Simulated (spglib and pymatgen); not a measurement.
Space group P6₃/mmc (No. 194); a = b = 5.4113 Å, c = 4.2854 Å, α = β = 90.00°, γ = 120.00°

| atom | site | symmetry | x | y | z |
|---|---|---|---|---|---|
| Ru | 6h | mm2 | 0.1666 | 0.3333 | 0.2500 |
| Rh | 2d | -6m2 | 0.6667 | 0.3333 | 0.2500 |

Task: Generate every atomic position in the conventional cell.

Result: 8 atoms, in fractional coordinates:

```csv
atom,x,y,z
Ru,0.1667,0.3333,0.2500
Ru,0.1667,0.8333,0.2500
Ru,0.3333,0.1667,0.7500
Ru,0.6667,0.8333,0.2500
Ru,0.8333,0.1667,0.7500
Ru,0.8333,0.6667,0.7500
Rh,0.3333,0.6667,0.7500
Rh,0.6667,0.3333,0.2500
```

The structure is the DFT-relaxed one (GGA, GGA+U or r2SCAN) of Materials Project entry mp-1186926. (spglib and pymatgen; tolerance 0.01 Å.)
